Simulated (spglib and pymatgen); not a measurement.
Space group Immm (No. 71); a = 2.850 Å, b = 4.733 Å, c = 5.460 Å, α = 90.00°, β = 90.00°, γ = 90.00°

```json
[
 {"atom": "Cr", "site": "2a", "symmetry": "mmm", "x": "0.0000", "y": "0.0000", "z": "0.0000"},
 {"atom": "B", "site": "8l", "symmetry": "m..", "x": "0.0000", "y": "0.1959", "z": "0.3421"}
]
```

Problem. Decompose the zone-centre vibrations into irreducible representations and say which are IR or Raman active.

Solution. Point group mmm, 5 atoms in the primitive cell, 15 modes. Γ = 2Ag + B1g + B2g + 2B3g + Au + 3B1u + 3B2u + 2B3u. Acoustic: B1u + B2u + B3u. IR active: 2B1u + 2B2u + B3u. Raman active: 2Ag + B1g + B2g + 2B3g. Silent: Au. (Labels as in phonopy's character tables, standard setting.)

Coordinates from mp-27710 of the Materials Project (computed, not measured). Analysis: spglib and pymatgen, 0.01 Å.
